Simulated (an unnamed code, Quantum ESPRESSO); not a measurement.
A Quantum ESPRESSO input for a self-consistent single point of TiAu (P1, 2 atoms in the cell) (DFT, LDA (PZ), plane waves, GBRV 1.5 ultrasoft (LDA) pseudopotentials):

```fortran
&control
 calculation = 'scf'
 outdir = './tmp'
 pseudo_dir = './'
 tprnfor = .true.
 tstress = .true.
/
&system
 ibrav = 0
 nat = 2
 ntyp = 2
 ecutwfc = 50
 ecutrho = 400
 occupations = 'smearing'
 smearing = 'fd'
 degauss = 0.0073499
 nspin = 2
 starting_magnetization(1) = 0.083
/
&electrons
 conv_thr = 1.0d-10
 mixing_beta = 0.4
/
ATOMIC_SPECIES
Ti    47.8670  ti_lda_v1.4.uspp.F.UPF
Au   196.9666  au_lda_v1.uspp.F.UPF
CELL_PARAMETERS angstrom
   3.213361000     0.000000000     0.000000000
   0.000000000     3.213361000     0.000000000
   0.000000000     0.000000000     3.213361000
ATOMIC_POSITIONS crystal
Ti    0.510590000    0.504536000    0.511511000
Au   -0.010590000   -0.004536000   -0.011511000
K_POINTS automatic
6 6 6  0 0 0
```

Question: Translate this input to the unnamed code.

Answer: One input that does it (others would too):

Input for the unnamed code:
```yaml
# TiAu
crystal:
  lattice:
    - [3.21336100, 0.00000000, 0.00000000]
    - [0.00000000, 3.21336100, 0.00000000]
    - [0.00000000, 0.00000000, 3.21336100]
  atoms:
    - { symbol: Ti, position: [0.51059000, 0.50453600, 0.51151100], spin: 1.0 }
    - { symbol: Au, position: [-0.01059000, -0.00453600, -0.01151100] }
kpoints:
  mp_grid:
    grid: [6, 6, 6]
hamiltonian:
  xc: lda
  pseudopotentials:
    paw: { folder: ./paw }
    kind: paw
magnetization:
  spin_polarized: true
scf:
  occupations:
    method: fermi_dirac
    width: 0.1
output:
  forces: true
  eigenvalues: true
  stress: true
```

Basis settings and potentials, where a program has them, do not carry over. This input uses DFT, LDA (PW92), plane waves, PAW files made with PBE. LDA parametrisations can differ slightly between programs.

The starting cell comes from a database of computed structures (which also holds hypothetical and non-ambient phases and stackings), without a prior relaxation at this level. Its atoms were displaced at random from the sites of space group no. 221. For this run, on top of that: lattice scaled by 0.98.
